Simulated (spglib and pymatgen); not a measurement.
ZnSnAs₂: a form to analyse

```cif
data_As2SnZn
_chemical_formula_sum 'Zn1 Sn1 As2'
_space_group_name_H-M_alt 'P-4m2'
_space_group_IT_number 115
_space_group_name_Hall 'P -4 -2'
_cell_length_a 4.16377
_cell_length_b 4.16377
_cell_length_c 5.83046
_cell_angle_alpha 90.000
_cell_angle_beta 90.000
_cell_angle_gamma 90.000
loop_
_atom_site_label
_atom_site_type_symbol
_atom_site_symmetry_multiplicity
_atom_site_Wyckoff_symbol
_atom_site_fract_x
_atom_site_fract_y
_atom_site_fract_z
_atom_site_occupancy
Zn1 Zn 1 a 0.00000 0.00000 0.00000 1
Sn1 Sn 1 c 0.50000 0.50000 0.50000 1
As1 As 2 g 0.00000 0.50000 0.22494 1
```

Which lines does a powder of this crystal give with neutron radiation (λ = 1.5401 Å)?

Simulated powder pattern, neutron, λ = 1.5401 Å (kinematic, ideal powder, no thermal factors, coherent scattering alone; the 30 strongest lines at most, above 1 %, up to 2θ = 90°):

```
2θ (°)  d (Å)  I/Imax (%)    hkl
------  -----  ----------  -----
26.27   3.388         100  (101)
34.08   2.628         1.3  (111)
37.62   2.388         2.8  (102)
43.42   2.082          40  (200)
43.64   2.072          75  (112)
46.68   1.943         1.2  (003)
51.46   1.774          59  (211)
51.86   1.761          26  (103)
56.69   1.622         2.4  (113)
58.77   1.569         2.6  (212)
63.08   1.472          22  (220)
63.78   1.458         8.7  (004)
65.64   1.421         2.8  (203)
68.07   1.376         3.8  (104)
69.55   1.350          19  (301)
69.88   1.345          34  (213)
79.84   1.200          61  (312)
80.32   1.194          26  (204)
82.02   1.173         2.1  (223)
84.27   1.148         5.9  (214)
85.65   1.133          30  (321)
85.97   1.129          13  (303)
86.59   1.123          11  (105)
89.89   1.090         2.7  (313)
```

Coordinates from mp-1215434 of the Materials Project (computed, not measured). By spglib and pymatgen, symprec 0.01 Å.
